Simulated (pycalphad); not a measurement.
# Effect of Al content in Zn-Al

All values are pycalphad results on the COST 507 light-alloy database (1999) (1 atm), not direct measurements. The database dates from 1999; later assessments differ in places, in temperatures and in the compounds included. Phase fractions are per mole of atoms. Diffusion is slow at the low end, where real alloys seldom reach equilibrium.

```
alloy             liquidus (°C)  first solid  solidus (°C)                 phases at 77 °C
----------------  -------------  -----------  ------------  ------------------------------
Zn-0.14Al (at.%)            419       HCP_ZN           418  HCP_ZN 1.00, FCC_A1 under 0.01
Zn-0.27Al (at.%)            419       HCP_ZN           416  HCP_ZN 1.00, FCC_A1 under 0.01
Zn-0.54Al (at.%)            418       HCP_ZN           413  HCP_ZN 1.00, FCC_A1 under 0.01
Zn-1.08Al (at.%)            416       HCP_ZN           407        HCP_ZN 0.99, FCC_A1 0.01
```

FCC_A1 is fcc; HCP_ZN is hcp (Zn).
